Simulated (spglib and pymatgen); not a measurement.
Space group P6₃/mcm (No. 193); a = b = 8.240 Å, c = 6.236 Å, α = β = 90.00°, γ = 120.00°

| atom | site | symmetry | x | y | z |
|---|---|---|---|---|---|
| Lu | 4d | 3.2 | 0.3333 | 0.6667 | 0.0000 |
| Lu | 6g | m2m | 0.2225 | 0.2225 | 0.7500 |
| Si | 6g | m2m | 0.4072 | 0.4072 | 0.2500 |
| C | 2b | -3.m | 0.0000 | 0.0000 | 0.0000 |

Question: Decompose the zone-centre vibrations into irreducible representations and say which are IR or Raman active.

Answer: Point group 6/mmm, 18 atoms in the primitive cell, 54 modes. Γ = 2A1g + 3A2g + B1g + 2B2g + 3E1g + 5E2g + 4A2u + 4B1u + 2B2u + 6E1u + 4E2u. Acoustic: A2u + E1u. IR active: 3A2u + 5E1u. Raman active: 2A1g + 3E1g + 5E2g. Silent: 3A2g + B1g + 2B2g + 4B1u + 2B2u + 4E2u. (Labels as in phonopy's character tables, standard setting.)

The structure is the DFT-relaxed one (GGA, GGA+U or r2SCAN) of Materials Project entry mp-1106069. Worked out with spglib and pymatgen to 0.01 Å.
